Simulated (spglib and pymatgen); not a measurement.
## Zr$_{4}$CoNi structure problem

The cell below is in an arbitrary setting: basis, origin, orientation and order of atoms are not standard.

```
Zr4CoNi
1.0
   -8.89064     0.03598    -1.50884
    3.74947     5.53313     4.98693
    4.47395     2.66696     0.64974
Co Ni Zr
1 1 4
Direct
  0.24625   0.32684   0.45436
  0.74625   0.32684   0.45436
  0.32870   0.82684   0.95436
  0.16380   0.49174   0.62456
  0.66380   0.82684   0.95436
  0.82870   0.16194   0.28416
```

### Question
Find the space group, the conventional cell and the occupied Wyckoff positions.

### Answer
Tetragonal, point group 422, Pearson symbol tI12; the primitive cell holds 6 atoms. Sites, in one of the equivalent choices of origin:

Space group I422 (No. 97); a = b = 6.3766 Å, c = 5.3743 Å, α = β = γ = 90.00°

| atom | site | symmetry | x | y | z |
|---|---|---|---|---|---|
| Zr | 8j | ..2 | 0.3325 | 0.1675 | 0.2500 |
| Co | 2a | 422 | 0.0000 | 0.0000 | 0.0000 |
| Ni | 2b | 422 | 0.0000 | 0.0000 | 0.5000 |

Coordinates from mp-1215379 of the Materials Project (computed, not measured). By spglib and pymatgen, symprec 0.01 Å.
